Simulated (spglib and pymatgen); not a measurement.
Space group Fm-3m (No. 225); a = b = c = 9.2517 Å, α = β = γ = 90.00°

```json
[
 {"atom": "K", "site": "4b", "symmetry": "m-3m", "x": "0.5000", "y": "0.5000", "z": "0.5000"},
 {"atom": "Cs", "site": "8c", "symmetry": "-43m", "x": "0.2500", "y": "0.2500", "z": "0.2500"},
 {"atom": "Ti", "site": "4a", "symmetry": "m-3m", "x": "0.0000", "y": "0.0000", "z": "0.0000"},
 {"atom": "F", "site": "24e", "symmetry": "4m.m", "x": "0.0000", "y": "0.0000", "z": "0.2165"}
]
```

### Question
Describe the stacking of atomic layers parallel to (111) and the surface mesh of an ideal cut.

### Answer
Surface mesh 6.542 Å × 6.542 Å, angle 120.0°, area 37.06 Å². The stacking repeats (up to a lateral shift) every 5.341 Å. Layers (atoms within 0.1 Å grouped), per mesh:

```json
[
 {"layer": "1", "height (Å)": "0.00", "atoms": "K", "gap to next (Å)": "1.34"},
 {"layer": "2", "height (Å)": "1.34", "atoms": "Cs", "gap to next (Å)": "0.18"},
 {"layer": "3", "height (Å)": "1.51", "atoms": "F3", "gap to next (Å)": "1.16"},
 {"layer": "4", "height (Å)": "2.67", "atoms": "Ti", "gap to next (Å)": "1.16"},
 {"layer": "5", "height (Å)": "3.83", "atoms": "F3", "gap to next (Å)": "0.18"},
 {"layer": "6", "height (Å)": "4.01", "atoms": "Cs", "gap to next (Å)": "1.34"}
]
```

Coordinates from mp-6178 of the Materials Project (computed, not measured). Worked out with spglib and pymatgen to 0.01 Å.
